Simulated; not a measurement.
Space group R3m, hexagonal axes (No. 160); a = b = 3.575 Å, c = 21.236 Å, α = β = 90.00°, γ = 120.00°

```
atom  site  symmetry       x       y       z
----  ----  --------  ------  ------  ------
Zr      3a        3m  0.0000  0.0000  0.0000
S       3a        3m  0.0000  0.0000  0.7407
S       3a        3m  0.0000  0.0000  0.5926
```

All S atoms are moved by 0.15 Å along [010], the rest is kept.

Task: Which space group has the crystal after this change?

Result: Triclinic, point group 1 (order 1, from 6), Pearson symbol aP3. Geometry alone; nothing is said of energy. Sites in one of the equivalent settings:

Space group P1 (No. 1); a = b = 3.5755 Å, c = 7.3736 Å, α = β = 75.97°, γ = 60.00°

```tsv
atom	site	symmetry	x	y	z
Zr	1a	1	0.0000	0.0000	0.0000
S	1a	1	0.7407	0.6987	0.7780
S	1a	1	0.5926	0.5507	0.2221
```

The structure was relaxed: PBE, not spin-polarised, no dispersion term. The cell is a decorated prototype, which may or may not be a known phase. Worked out with spglib and pymatgen to 0.01 Å.
